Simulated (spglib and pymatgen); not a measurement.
# Yb$_{4}$Ge$_{6}$Ir$_{7}$ in Im-3m

Space group Im-3m (No. 229); a = b = c = 8.3459 Å, α = β = γ = 90.00°

```csv
atom,site,symmetry,x,y,z
Yb,8c,.-3m,0.2500,0.2500,0.2500
Ge,12e,4m.m,0.0000,0.0000,0.3167
Ir,12d,-4m.2,0.0000,0.2500,0.5000
Ir,2a,m-3m,0.0000,0.0000,0.0000
```

### Question
Generate every atomic position in the conventional cell.

### Answer
34 atoms, in fractional coordinates:

| atom | x | y | z |
|---|---|---|---|
| Yb | 0.2500 | 0.2500 | 0.2500 |
| Yb | 0.2500 | 0.2500 | 0.7500 |
| Yb | 0.2500 | 0.7500 | 0.2500 |
| Yb | 0.2500 | 0.7500 | 0.7500 |
| Yb | 0.7500 | 0.2500 | 0.2500 |
| Yb | 0.7500 | 0.2500 | 0.7500 |
| Yb | 0.7500 | 0.7500 | 0.2500 |
| Yb | 0.7500 | 0.7500 | 0.7500 |
| Ge | 0.0000 | 0.0000 | 0.3167 |
| Ge | 0.0000 | 0.0000 | 0.6833 |
| Ge | 0.0000 | 0.3167 | 0.0000 |
| Ge | 0.0000 | 0.6833 | 0.0000 |
| Ge | 0.1833 | 0.5000 | 0.5000 |
| Ge | 0.3167 | 0.0000 | 0.0000 |
| Ge | 0.5000 | 0.1833 | 0.5000 |
| Ge | 0.5000 | 0.5000 | 0.1833 |
| Ge | 0.5000 | 0.5000 | 0.8167 |
| Ge | 0.5000 | 0.8167 | 0.5000 |
| Ge | 0.6833 | 0.0000 | 0.0000 |
| Ge | 0.8167 | 0.5000 | 0.5000 |
| Ir | 0.0000 | 0.2500 | 0.5000 |
| Ir | 0.0000 | 0.5000 | 0.2500 |
| Ir | 0.0000 | 0.5000 | 0.7500 |
| Ir | 0.0000 | 0.7500 | 0.5000 |
| Ir | 0.2500 | 0.0000 | 0.5000 |
| Ir | 0.2500 | 0.5000 | 0.0000 |
| Ir | 0.5000 | 0.0000 | 0.2500 |
| Ir | 0.5000 | 0.0000 | 0.7500 |
| Ir | 0.5000 | 0.2500 | 0.0000 |
| Ir | 0.5000 | 0.7500 | 0.0000 |
| Ir | 0.7500 | 0.0000 | 0.5000 |
| Ir | 0.7500 | 0.5000 | 0.0000 |
| Ir | 0.0000 | 0.0000 | 0.0000 |
| Ir | 0.5000 | 0.5000 | 0.5000 |

Coordinates from mp-17578 of the Materials Project (computed, not measured). Analysis: spglib and pymatgen, 0.01 Å.
